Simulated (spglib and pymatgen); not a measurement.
**Ba6Ti5PtO18: one structure**

An unreduced description of a crystal follows.

```xyz
30
Lattice="8.6870 -5.0155 -14.2470 8.6870 -5.0155 0.0000 -5.7913 0.0000 14.2470" Properties=species:S:1:pos:R:3 pbc="T T T"
Ba     4.5651    -5.4443    -2.0093
Ba     7.4608    -7.1161     2.9202
Ba     1.6695    -3.7725     5.1370
Ba    10.3565    -8.7880     0.6849
Ba     4.5651    -5.4443     7.8554
Ba    -1.2263    -2.1007    10.0451
O      3.2512    -4.6857     2.9587
O      4.5651    -3.7797     0.5609
O      7.4608    -5.4734    -1.7158
O     11.7995    -7.9548    -6.5198
O      0.2264    -2.9394     7.7271
O      5.8790    -4.6857     2.9587
O      3.1425    -2.9221    -1.7158
O      7.4608    -5.4388    -6.5198
O     13.2521    -8.7435    -8.7908
O      6.0515    -6.3025     5.4562
O      2.9658    -4.5210    10.1349
O      1.6694    -1.9460     2.9587
O      8.9148    -6.2766     0.5609
O      6.1644    -4.5210    -4.1121
O      8.8834    -7.9375    -1.7158
O      8.8701    -6.3025    -8.7908
O     10.3565    -7.2910    -4.1121
O      6.0067    -6.2766     0.5609
Pt     4.5651    -5.4443     4.2708
Ti     1.6695    -3.7725    11.3345
Ti    -1.2263    -2.1007     6.4406
Ti     1.6695    -3.7725     8.6275
Ti     4.5651    -5.4443     1.4656
Ti     7.4608    -7.1161    -0.7242
```

Question: Reduce this cell to its standard setting and name the space group.

Answer: Trigonal, point group 3m, Pearson symbol hP30; the primitive cell holds 30 atoms. Sites, in one of the equivalent choices of origin:

Space group P3m1 (No. 156); a = b = 5.791 Å, c = 14.247 Å, α = β = 90.00°, γ = 120.00°

```
atom  site  symmetry       x       y       z
----  ----  --------  ------  ------  ------
Ba      1a       3m.  0.0000  0.0000  0.5939
Ba      1c       3m.  0.6667  0.3333  0.4031
Ba      1c       3m.  0.6667  0.3333  0.0906
Ba      1a       3m.  0.0000  0.0000  0.9015
Ba      1b       3m.  0.3333  0.6667  0.7476
Ba      1b       3m.  0.3333  0.6667  0.2475
Ti      1b       3m.  0.3333  0.6667  0.4946
Ti      1b       3m.  0.3333  0.6667  0.9917
Ti      1c       3m.  0.6667  0.3333  0.6481
Ti      1c       3m.  0.6667  0.3333  0.8381
Ti      1a       3m.  0.0000  0.0000  0.1454
Pt      1a       3m.  0.0000  0.0000  0.3423
O       3d       .m.  0.5006  0.0011  0.5849
O       3d       .m.  0.1711  0.3422  0.4255
O       3d       .m.  0.1659  0.3319  0.0819
O       3d       .m.  0.0058  0.5029  0.9221
O       3d       .m.  0.3682  0.1841  0.7539
O       3d       .m.  0.3025  0.1512  0.2502
```

Coordinates from mp-1228124 of the Materials Project (computed, not measured). (spglib and pymatgen; tolerance 0.01 Å.)
